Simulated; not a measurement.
## K2BrCl: complex band structure

Aim: the decay constants that govern tunnelling through K2BrCl.

Program: an electronic-structure code. Level of theory: PBE DFT, plane waves, PAW files, in the first sound run; inputs show where later runs differ. Results are calculated unless marked as measured.

### 1. Starting point

Symmetry: R-3m, No. 166, trigonal system. The conventional cell has a = 4.561 Å, b = 4.561 Å, c = 22.399 Å, α = 90.00°, β = 90.00°, γ = 120.00°. Nearest to K lie 3 Cl at 3.18 Å and 3 Br at 3.28 Å. Br has 6 K at 3.28 Å nearest. Cl has 6 K at 3.18 Å nearest. Farther neighbours and most contacts between anions are not listed.

### 2. Band edges

The energy window and the wavevectors of the next steps follow from the band edges, so these are searched first, off the mesh as well.

input.yaml reads:

```yaml
crystal:
  lattice:
    - [2.280633392, 1.3167243028, 7.4664346505]
    - [-2.280633392, 1.3167243028, 7.4664346505]
    - [0.0, -2.6334486056, 7.4664346505]
  atoms:
    - { symbol: K, position: [0.74619069, 0.74619069, 0.74619069] }
    - { symbol: K, position: [0.25380931, 0.25380931, 0.25380931] }
    - { symbol: Br, position: [0.5, 0.5, 0.5] }
    - { symbol: Cl, position: [0.0, 0.0, 0.0] }
kpoints:
  mp_grid: { grid: [6, 6, 6] }
  band_path: { path: [VBM, CBM], npoints: 30 }
scf:
  occupations: { method: fixed }
hamiltonian:
  xc: pbe
output:
  eigenvalues: true
```

Started as:

```sh
$ dft run input.yaml --threads 2 --pin off --max-ram 4096MiB --backend cpu --events-out ev --progress --plain --runs-dir out
```

Numbers of over 12 decimals in the logs are rounded to 6 here.

What it wrote:

```text
basis.fft_grid_basis auto: the FFT boxes are laid along the combinations [[1, 0, -1], [0, 1, -1], [0, 0, 1]] of the cell's own vectors, 4.561, 4.561 and 7.917 Å long. The dense box has 32×32×54 points. Along the cell's own vectors, as sized, it would have 54×54×54, 2.85 times as many. Of the 12 symmetry operations that the crystal satisfies within crystal.symmetry.tolerance (time reversal apart; of a slab, those that [...]
Engine: dft, x86_64-unknown-linux-gnu
Pseudopotentials: kind: paw
Pseudopotential: K, paw, valence charge 9, recommended cutoff 420 eV (normal), K.paw
Pseudopotential: Br, paw, valence charge 7, recommended cutoff 420 eV (normal), Br.paw
Pseudopotential: Cl, paw, valence charge 7, recommended cutoff 420 eV (normal), Cl.paw
Functional definition: PBE
  parameter kappa = 0.804
  parameter beta = 0.066725
  exchange = pbe_x(kappa = kappa, mu = beta*pi^2/3)
  correlation = pbe_c(beta = beta)
Crystal: 4 atoms, lattice volume = 134.529 Å³
Basis set: ecut = 420 eV, 2671 PW (Γ), FFT grids on a1−a3, a2−a3, a3
Bands: 20, of which v1, the nominal top of the filled ones, is band 16 counted from 1 (15 counted from 0)
Symmetry: 12 space group operations
Space group: R-3m (ITA 166), of the structure as read, at distance tolerance 5.1e-5 Å
k-points: 32 of 216
Non-local potential: K, projectors of the file, l = 0: 3, l = 1: 2, l = 2: 2
Non-local potential: Br, projectors of the file, l = 0: 2, l = 1: 2, l = 2: 2
Non-local potential: Cl, projectors of the file, l = 0: 2, l = 1: 2, l = 2: 2
PAW form: soft (Blöchl's): semilocal exchange-correlation on the pseudo side does not see the compensation charge
PAW one-centre angular grid: K, 110 points (default); XC on 64 Gauss nodes
PAW one-centre angular grid: Br, 110 points (default); XC on 64 Gauss nodes
PAW one-centre angular grid: Cl, 110 points (default); XC on 64 Gauss nodes
Initial density: superposition of atomic densities (neutral atoms: chi_scale 0, normalization atom), corrected by the library's trained network
Initial wavefunctions: pseudopotential atomic-orbital guess
Functional: x = pbe(κ = 0.804, μ = 0.219515), c = pbe(β = 0.066725)
SCF iter   1: F=—  HF=-6945.707014 eV  |F-HF|=—  |Δ(HF+E_count)|=         —  Δρ=3.93e-4  dr2=6.48e-4  ethr=1.77e-3  ⟨swp⟩=5.3  Hψ=2770  notcnv=0  defer=56
preconditioner: auto → Resta (q_TF=auto, 2.148 Å⁻¹)  ε∞=2.5  [insulator: Δε(μ)=4.606 eV  Ē_g=13.953 eV  n_scr=28 (ndim 8)  ℏωp=16.9 eV  f_vac=0.072  ε∞_Penn≈2.5]
SCF iter   2: F=—  HF=-6945.705705 eV  |F-HF|=—  |Δ(HF+E_count)|=   1.31e-3  Δρ=1.99e-4  dr2=1.53e-4  ethr=2.02e-6  ⟨swp⟩=2.4  Hψ=1512  notcnv=0  defer=64
SCF iter   3: F=—  HF=-6945.705684 eV  |F-HF|=—  |Δ(HF+E_count)|=   2.09e-5  Δρ=8.45e-5  dr2=2.97e-5  ethr=4.77e-7  ⟨swp⟩=2.0  Hψ=892  notcnv=0  defer=63
SCF iter   4: F=—  HF=-6945.705686 eV  |F-HF|=—  |Δ(HF+E_count)|=   1.27e-6  Δρ=2.80e-5  dr2=3.55e-6  ethr=9.27e-8  ⟨swp⟩=2.9  Hψ=1192  notcnv=0  defer=52
SCF iter   5: F=—  HF=-6945.705687 eV  |F-HF|=—  |Δ(HF+E_count)|=   1.10e-6  Δρ=8.78e-6  dr2=1.25e-7  ethr=1.11e-8  ⟨swp⟩=2.1  Hψ=978  notcnv=0  defer=59
SCF iter   6: F=-6945.705687 eV  HF=-6945.705687 eV  |F-HF|=3.47e-10  |Δ(HF+E_count)|=   2.18e-7  Δρ=3.06e-6  dr2=1.27e-8  ethr=3.13e-10  ⟨swp⟩=8.3  Hψ=3108  notcnv=0
SCF 1 converged in 6 iterations: F = -6945.705687 eV  dr2 = 1.27e-8
  greatest PAW one-centre occupation: 0.987 electrons in one spin orbital (limit 2), on the K atom at site 1 (counted from 0), in its partial waves of l = 0
NSCF: frozen V_eff on 32 k-points
NSCF: frozen V_eff on 32 k-points
[...]
SCF converged after 6 iterations
Free energy (F): -6945.705687 eV
Harris-Foulkes:  -6945.705687 eV  (|F-HF|=3.47e-10)
Internal energy: -6945.705687 eV  (E = F + TS)
E sigma→0 (E₀):  -6945.705687 eV
Fermi energy:    1.137795 eV
--- Per-component energies (eV) ---
  E_band       = -265.993743
  E_kinetic    = 804.641443
  E_local      = -1683.312515  (includes V_loc(G=0)·N_el)
  E_nonlocal   = 123.927952
  E_hartree    = 556.302518
  E_xc         = -643.852276
  E_vxc        = -557.735454  (∫ρ·V_xc dr)
  E_paw        = -4469.551695  (= ΣΔE_a)
  E_vpaw       = -66.119984  (= ΣTr[D̂ρ^β])
  E_aug_tail   = 0.000082  (compensation charges beyond the density's cutoff)
  E_ewald      = -1633.861198
  E_smearing   = -0.000000  (= −TS)
  E_closure    = -0.000000  (closes the sum)
  Σ components = -6945.705687   (vs F -6945.705687, Δ=0.00e0)
--- Band table (eV; the first three rows and the last of 32) ---
  k-point 0: bands = [... 12 lower, 0.4393, 0.9583, 1.1378, 1.1378, 5.7240, 7.9785, 8.9214, 8.9214]
  k-point 1: bands = [... 12 lower, 0.4273, 0.8364, 0.9087, 1.0813, 6.3050, 8.2205, 8.5810, 9.1351]
  k-point 2: bands = [... 12 lower, 0.4012, 0.4817, 0.7671, 0.9768, 7.4533, 8.1080, 8.2810, 9.3126]
  k-point 31: bands = [... 12 lower, 0.4731, 0.4766, 1.0919, 1.0919, 6.9444, 7.0200, 8.5108, 8.9824]
```

Wall time 6.6 s (2 threads of Intel Xeon 6975P-C (Granite Rapids), shared host); peak memory 0.42 GiB; 12 s of CPU time.

Numbers from this step:

| Property | Result |
| --- | --- |
| free energy | -6945.7057 eV |
| Fermi energy | 1.138 eV |
| gap on the k-mesh | 4.586 eV |
| gap on path | 4.586 eV, by band count; negative where bands overlap |
| direct gap on path | 4.586 eV |
| edge places on path | 0, 0 1/A along the path |

Levels at VBM (eV): -1.33, -0.70, -0.70, -0.18, 0.00, 0.00, 4.59, 6.84, 7.78, 7.78.

The searched edges give 4.59 eV, as on the mesh.

### 3. Decaying states in the gap

This step: PBE DFT, plane waves, PAW files; complex bands by layer matching along the plane's normal.

The same crystal is laid in a cell whose first two vectors span the (001) plane (indices of the standard conventional cell, whose axes can be ordered otherwise than in the bulk input). At fixed energy and wavevector in the plane the solver finds all kz, real and complex. A few wavevectors are listed, (0, 0) and (0.5, 0) in units of the plane's reciprocal vectors; the slowest state needn't be among them.

input.yaml reads:

```yaml
crystal:
  lattice:
    - [4.561266784, 0.0, 0.0]
    - [2.280633392, 3.9501729084, 0.0]
    - [0.0, 2.6334486056, 7.4664346505]
  atoms:
    - { symbol: K, position: [0.74619069, 0.50761862, 0.23857207] }
    - { symbol: K, position: [0.25380931, 0.49238138, 0.76142793] }
    - { symbol: Br, position: [0.5, 0.0, 0.5] }
    - { symbol: Cl, position: [0.0, 0.0, 0.0] }
kpoints:
  mp_grid: { grid: [6, 6, 6] }
scf:
  occupations: { method: fixed }
hamiltonian:
  xc: pbe
output:
  eigenvalues: true
  transmission:
    leads: [[0, 0]]
    kpoints: [[0.0, 0.0], [0.5, 0.0]]
    e_range: [-1.0, 5.59]
    de: 0.13
```

What it wrote:

```text
[...]
Crystal: 4 atoms, lattice volume = 134.529 Å³
Basis set: ecut = 420 eV, 2671 PW (Γ)
Bands: 20, of which v1, the nominal top of the filled ones, is band 16 counted from 1 (15 counted from 0)
Symmetry: 12 space group operations
[...]
k-points: 32 of 216
[...]
SCF iter   1: F=—  HF=-6945.706981 eV  |F-HF|=—  |Δ(HF+E_count)|=         —  Δρ=3.92e-4  dr2=6.42e-4  ethr=1.77e-3  ⟨swp⟩=5.3  Hψ=2770  notcnv=0  defer=56
[...]
SCF iter   6: F=-6945.705688 eV  HF=-6945.705688 eV  |F-HF|=8.82e-11  |Δ(HF+E_count)|=   2.20e-7  Δρ=3.08e-6  dr2=1.26e-8  ethr=3.13e-10  ⟨swp⟩=8.3  Hψ=3107  notcnv=0
SCF 1 converged in 6 iterations: F = -6945.705688 eV  dr2 = 1.26e-8
[...]
transmission: 11 of 22 steps passed
transmission: 22 of 22 steps passed
SCF converged after 6 iterations
Free energy (F): -6945.705688 eV
[...]
Internal energy: -6945.705688 eV  (E = F + TS)
E sigma→0 (E₀):  -6945.705688 eV
Fermi energy:    1.137793 eV
[...]
--- Band table (eV; the first three rows and the last of 32) ---
  k-point 0: bands = [... 12 lower, 0.4393, 0.9583, 1.1378, 1.1378, 5.7240, 7.9785, 8.9214, 8.9214]
  k-point 1: bands = [... 12 lower, 0.4473, 0.8657, 1.1267, 1.1267, 5.9009, 7.8740, 8.8417, 9.0052]
  k-point 2: bands = [... 12 lower, 0.4642, 0.6447, 1.1038, 1.1038, 6.3688, 7.5410, 8.6194, 9.0517]
  k-point 31: bands = [... 12 lower, 0.3068, 0.5596, 0.6092, 0.7489, 8.2247, 8.4483, 8.9691, 9.1434]
--- Transmission ---
  basis      : 163 plane waves across, 11 finite elements along
  points     : 2, as listed
  energies   : 51 from -1.000000 to 5.500000 eV about the Fermi level, 0.130000 eV apart; the leads are filled to 2.293116 eV, and channels, transmission and decay are at 2.250000 eV
  crystal 0  : K2Cl1Br1, at the sites [0, 0], period 7.4664 Å: whole cells are its period
    offset         : up to 0.0000 Å between an atom of the period and one for which it stands
    channels       : 0.000000e0 a spin
    conductance    : none, the energies end too early or step too widely for 300 K: set another output.transmission.e_range or a lower de, or, where they end at an eighth of basis.ecutwfc, a higher one
    slowest decay  : 0.3874 /Å at (0.0000, 0.0000)
```

Elapsed: 34 s, on 2 threads; peak memory 0.55 GiB.

This step gave:

```
level to which the leads are filled                       : 2.293 eV from the Fermi level
decay constant at the filling level, zone centre          : 0.3874 Å⁻¹
decay constant at the filling level, slowest listed point : 0.3874 Å⁻¹
```

K parallel (0, 0); values up to 1.5 1/Å, a degenerate pair printed once or twice; energies at which all values exceed this have no row. Im kz of the slowest decaying states against energy, zero at the highest filled level on the SCF mesh:

```csv
energy (eV),decay 1 (Å⁻¹),decay 2 (Å⁻¹),decay 3 (Å⁻¹),decay 4 (Å⁻¹)
-1.00,0.557,1.14,1.37,-
-0.74,0.0682,0.270,1.12,1.35
-0.35,0.377,1.10,1.33,-
0.04,0.198,0.231,1.08,1.30
0.30,0.273,0.479,1.06,1.29
0.56,0.319,0.573,1.04,1.05
0.95,0.361,0.651,1.02,1.03
1.34,0.383,0.697,0.989,1.01
1.60,0.390,0.718,0.971,0.993
1.86,0.392,0.733,0.953,0.975
2.25,0.387,0.746,0.925,0.948
2.64,0.373,0.752,0.897,0.920
2.90,0.359,0.753,0.878,0.900
3.16,0.340,0.751,0.858,0.879
3.55,0.302,0.743,0.827,0.846
3.94,0.248,0.731,0.793,0.811
4.20,0.197,0.720,0.769,0.787
4.46,0.115,0.707,0.743,0.762
4.85,0.684,0.700,0.724,0.876
5.24,0.651,0.655,0.683,0.828
5.50,0.614,0.632,0.655,0.795
```

K parallel (0.5, 0); values up to 1.5 1/Å, a degenerate pair printed once or twice; energies at which all values exceed this have no row. Table of Im kz of the slowest decaying states by energy, zero at the highest filled level on the SCF mesh:

```
energy (eV)  decay 1 (Å⁻¹)  decay 2 (Å⁻¹)  decay 3 (Å⁻¹)  decay 4 (Å⁻¹)
     -1.000          0.194          0.238          0.872          0.935
     -0.480          0.182          0.212          0.723          0.946
      0.040          0.369          0.517          0.824          0.939
      0.560          0.476          0.611          0.924           1.01
      0.950          0.520          0.646          0.909           1.06
      1.470          0.555          0.670          0.885           1.10
      1.990          0.571          0.678          0.859           1.12
      2.510          0.572          0.675          0.830           1.12
      3.030          0.560          0.663          0.800           1.11
      3.550          0.536          0.644          0.768           1.09
      3.940          0.509          0.624          0.743           1.05
      4.460          0.458          0.590          0.707          0.981
      4.980          0.387          0.547          0.669          0.907
      5.500          0.281          0.492          0.625          0.825
```

At the listed wavevectors the last open channel is at -0.22 eV and the next at +4.59 eV on the grid. At +2.25 eV, the grid energy nearest the filling level (the middle of the gap on the SCF mesh), the slowest state at the listed wavevectors decays with κ = 0.387 Å⁻¹, its amplitude falling by e over 2.6 Å. Through 1 nm of this crystal that state's transmission falls by exp(−2 × 0.387 Å⁻¹ × 10 Å) = 4.3e-4.

### 4. Decay over the two-dimensional zone

The listed points could miss the slowest state, so one energy near mid-gap is solved on a mesh of 16×16.

input.yaml, as its differences from that of step 3:

```diff
@@ -18,6 +18,2 @@
   eigenvalues: true
-  transmission:
-    leads: [[0, 0]]
-    kpoints: [[0.0, 0.0], [0.5, 0.0]]
-    e_range: [-1.0, 5.59]
-    de: 0.13
+  transmission: { leads: [[0, 0]], kmesh: [16, 16], e_range: [2.29, 2.3], de: 0.05 }
```

What it wrote:

```text
[...]
Crystal: 4 atoms, lattice volume = 134.529 Å³
Basis set: ecut = 420 eV, 2671 PW (Γ)
Bands: 20, of which v1, the nominal top of the filled ones, is band 16 counted from 1 (15 counted from 0)
Symmetry: 12 space group operations
[...]
k-points: 32 of 216
[...]
SCF iter   1: F=—  HF=-6945.706981 eV  |F-HF|=—  |Δ(HF+E_count)|=         —  Δρ=3.92e-4  dr2=6.42e-4  ethr=1.77e-3  ⟨swp⟩=5.3  Hψ=2770  notcnv=0  defer=56
[...]
SCF iter   6: F=-6945.705688 eV  HF=-6945.705688 eV  |F-HF|=8.82e-11  |Δ(HF+E_count)|=   2.20e-7  Δρ=3.08e-6  dr2=1.26e-8  ethr=3.13e-10  ⟨swp⟩=8.3  Hψ=3107  notcnv=0
SCF 1 converged in 6 iterations: F = -6945.705688 eV  dr2 = 1.26e-8
[...]
transmission: 33 of 330 steps passed
transmission: 66 of 330 steps passed
[...]
transmission: 330 of 330 steps passed
SCF converged after 6 iterations
Free energy (F): -6945.705688 eV
[...]
Internal energy: -6945.705688 eV  (E = F + TS)
E sigma→0 (E₀):  -6945.705688 eV
Fermi energy:    1.137793 eV
[...]
--- Band table (eV; the first three rows and the last of 32) ---
  k-point 0: bands = [... 12 lower, 0.4393, 0.9583, 1.1378, 1.1378, 5.7240, 7.9785, 8.9214, 8.9214]
  k-point 1: bands = [... 12 lower, 0.4473, 0.8657, 1.1267, 1.1267, 5.9009, 7.8740, 8.8417, 9.0052]
  k-point 2: bands = [... 12 lower, 0.4642, 0.6447, 1.1038, 1.1038, 6.3688, 7.5410, 8.6194, 9.0517]
  k-point 31: bands = [... 12 lower, 0.3068, 0.5596, 0.6092, 0.7489, 8.2247, 8.4483, 8.9691, 9.1434]
--- Transmission ---
  basis      : 163 plane waves across, 11 finite elements along
  points     : 30, standing for a mesh of 16 x 16
  energies   : 1 from 2.290000 to 2.290000 eV about the Fermi level; the leads are filled to 2.293116 eV, and channels, transmission and decay are at 2.290000 eV
  crystal 0  : K2Cl1Br1, at the sites [0, 0], period 7.4664 Å: whole cells are its period
[...]
channels       : 0.000000e0 a spin
    conductance    : none, crystal 0 has no channel at the energies, or these end too early or step too widely for 300 K: set another output.transmission.e_range or a lower de, or, where they end at an eighth of basis.ecutwfc, a higher one
    slowest decay  : 0.3863 /Å at (0.0000, 0.0000)
```

Run time: 23 s. Hardware: 2 threads; peak memory 0.59 GiB; 43 s of CPU time.

Numbers from this step:

| Quantity | Value |
| --- | --- |
| least decay constant on the mesh | 0.3863 Å⁻¹ |

Slowest decay constant (1/Å; 0 where a channel is open) over k1 and k2. At 2.2900 eV from the Fermi level.

Ten even steps from '_' (0.386) to '@' (0.730):
```
++**##%%%%##**++++****####****++
**##%%@@%%##********######******
##%%@@@@%%##********####********
%%%%%%%%%%####**************####
##############**++++++++**######
********####**++::..::++**####**
++++********++..____..++********
++++******++::______::++******++
++********++..____..++********++
****####**++::..::++**####******
########**++++++++**############
%%####**************####%%%%%%%%
##********####********##%%@@@@%%
********######********##%%@@%%##
++++****####****++++**##%%%%##**
++++**##%%##**++++++**##%%##**++
```
Columns: k1 (b1) from -0.5 to 0.438; rows upwards: k2 (b2) from -0.5 to 0.438.

The least value on the mesh is 0.386 Å⁻¹ at +2.29 eV. At that energy the listed points give about 0.386 Å⁻¹ by interpolation, so the mesh holds no clearly slower state.

### 5. Band edges at another level, cutoff 500 eV

This step: r2SCAN DFT, plane waves, PAW files.

The edges again with r2SCAN, at the same atoms. Against that run the cutoff is 500 eV against 420.

input.yaml reads:

```yaml
crystal:
  lattice:
    - [2.280633392, 1.3167243028, 7.4664346505]
    - [-2.280633392, 1.3167243028, 7.4664346505]
    - [0.0, -2.6334486056, 7.4664346505]
  atoms:
    - { symbol: K, position: [0.74619069, 0.74619069, 0.74619069] }
    - { symbol: K, position: [0.25380931, 0.25380931, 0.25380931] }
    - { symbol: Br, position: [0.5, 0.5, 0.5] }
    - { symbol: Cl, position: [0.0, 0.0, 0.0] }
kpoints:
  mp_grid: { grid: [6, 6, 6] }
  band_path: { path: [VBM, CBM], npoints: 30 }
scf:
  occupations: { method: fixed }
hamiltonian:
  xc: r2scan
output:
  eigenvalues: true
```

What it wrote:

```text
[...]
Crystal: 4 atoms, lattice volume = 134.529 Å³
Basis set: ecut = 500 eV, 3381 PW (Γ), FFT grids on a1−a3, a2−a3, a3, exchange–correlation on 144×144×240 points (64 copies of the dense FFT grid, shifted against one another)
Bands: 20, of which v1, the nominal top of the filled ones, is band 16 counted from 1 (15 counted from 0)
Symmetry: 12 space group operations
[...]
k-points: 32 of 216
[...]
SCF iter   1: F=—  HF=-6969.741511 eV  |F-HF|=—  |Δ(HF+E_count)|=         —  Δρ=3.31e-3  dr2=1.10e-2  dr2_τ=3.88e-3  ethr=1.77e-3  ⟨swp⟩=5.5  Hψ=2941  notcnv=0  defer=56
[...]
SCF iter   6: F=-6969.772615 eV  HF=-6969.772615 eV  |F-HF|=7.72e-9  |Δ(HF+E_count)|=   1.71e-7  Δρ=3.21e-6  dr2=2.17e-8  dr2_τ=1.81e-9  ethr=3.13e-10  ⟨swp⟩=7.1  Hψ=2905  notcnv=0
SCF 1 converged in 6 iterations: F = -6969.772615 eV  dr2 = 2.17e-8
[...]
NSCF: frozen V_eff on 32 k-points
[...]
SCF converged after 6 iterations
Free energy (F): -6969.772615 eV
[...]
Internal energy: -6969.772615 eV  (E = F + TS)
E sigma→0 (E₀):  -6969.772615 eV
Fermi energy:    0.741256 eV
[...]
--- Band table (eV; the first three rows and the last of 32) ---
  k-point 0: bands = [... 12 lower, 0.0152, 0.5512, 0.7413, 0.7413, 5.9508, 8.1131, 9.1508, 9.1508]
  k-point 1: bands = [... 12 lower, 0.0024, 0.4420, 0.5074, 0.6851, 6.5306, 8.3678, 8.7574, 9.3278]
  k-point 2: bands = [... 12 lower, -0.0252, 0.0831, 0.3653, 0.5810, 7.6851, 8.2502, 8.4139, 9.4751]
  k-point 31: bands = [... 12 lower, 0.0472, 0.0910, 0.6982, 0.6982, 7.1907, 7.2151, 8.6705, 9.1621]
```

Run time: 13 s. Hardware: 2 threads; peak memory 0.71 GiB; 25 s of CPU time.

This step gave:

* free energy: -6969.7726 eV
* Fermi energy: 0.7413 eV
* gap on the k-mesh: 5.210 eV
* gap on path: 5.210 eV, by band count; negative where bands overlap
* direct gap on path: 5.210 eV

Levels at VBM (eV): -1.34, -0.73, -0.73, -0.19, 0.00, 0.00, 5.21, 7.37.

The searched edges give 5.21 eV, as on the mesh.

Between step 2 and this run (r2SCAN and cutoff 500 eV) the value for the gap on the k-mesh moves from 4.59 eV to 5.21 eV. In the generalised Kohn-Sham scheme the meta-GGA's τ-dependent potential widens gaps.

(Part 1 of 2 ends here.)

[Logs are printed without paths, hosts, clocks, repeated set-up lines and the standing remarks that a program may print on its own settings, such as how far it seeks lower states.]

[Hosts, paths, dates, database ids (printed as entryN), source tags and the programs' standing remarks are cut or masked in the printed files.]
